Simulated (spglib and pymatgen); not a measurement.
Simulated powder pattern, Cu Kα1, λ = 1.54056 Å (kinematic, ideal powder, no thermal factors, no anomalous dispersion; the 14 strongest lines at most, above 1 %, up to 2θ = 90°):

```
2θ (°)  I/Imax (%)
------  ----------
18.72          100
28.12          9.5
32.72           36
34.00           53
37.96           12
43.68           17
47.91           26
50.97           12
58.40          9.3
59.23           26
61.65          8.6
66.05          8.8
68.34          9.1
78.80           11
```

**Question.** Which structure gives this pattern?
A) NaIO3, Pnma (No. 62), a = 6.3727 Å, b = 8.0074 Å, c = 5.7129 Å, α = β = γ = 90.00°
B) Na4(NiO2)5, P-1 (No. 2), a = 5.1060 Å, b = 6.2386 Å, c = 6.8242 Å, α = 109.79°, β = 96.37°, γ = 106.11°
C) Na2OsO4, P-62m (No. 189), a = b = 9.4729 Å, c = 3.1702 Å, α = β = 90.00°, γ = 120.00°
D) K(OsO3)2, P-1 (No. 2), a = 5.6135 Å, b = 6.4657 Å, c = 7.2623 Å, α = 65.38°, β = 70.59°, γ = 75.60°

**Answer.** C, Na2OsO4, P-62m (No. 189), a = b = 9.4729 Å, c = 3.1702 Å, α = β = 90.00°, γ = 120.00°

Other candidates: NaIO3, DFT-relaxed, Materials Project mp-22989; Na4(NiO2)5, DFT-relaxed, Materials Project mp-753301; K(OsO3)2, DFT-relaxed, Materials Project mp-554461.

The structure is the DFT-relaxed one (GGA, GGA+U or r2SCAN) of Materials Project entry mp-1190635. Worked out with spglib and pymatgen to 0.01 Å.
